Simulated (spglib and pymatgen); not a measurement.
**SmFeP in P4/nmm**

Space group P4/nmm, origin choice 1 (No. 129); a = 3.8239 Å, b = 3.8239 Å, c = 7.4274 Å, α = 90.00°, β = 90.00°, γ = 90.00°

```tsv
atom	site	symmetry	x	y	z
Sm	2c	4mm	0.0000	0.5000	0.3113
Fe	2a	-4m2	0.0000	0.0000	0.0000
P	2c	4mm	0.5000	0.0000	0.1594
```

In the conventional cell, repeated periodically, the Fe atom at (0.0000, 0.0000, 0.0000) of the first cell is removed; no atom relaxes.

Question: Give the symmetry of the changed crystal and its independent sites.

Answer: Tetragonal, point group -42m (order 8, from 16), Pearson symbol tP5. (No energy is implied.) Sites in one of the equivalent settings:

Space group P-4m2 (No. 115); a = b = 3.8239 Å, c = 7.4274 Å, α = β = γ = 90.00°

| atom | site | symmetry | x | y | z |
|---|---|---|---|---|---|
| Sm | 2g | 2mm. | 0.0000 | 0.5000 | 0.3113 |
| Fe | 1b | -4m2 | 0.5000 | 0.5000 | 0.0000 |
| P | 2g | 2mm. | 0.5000 | 0.0000 | 0.1594 |

Structure: Materials Project mp-978695, relaxed with DFT. Analysis: spglib and pymatgen, 0.01 Å.
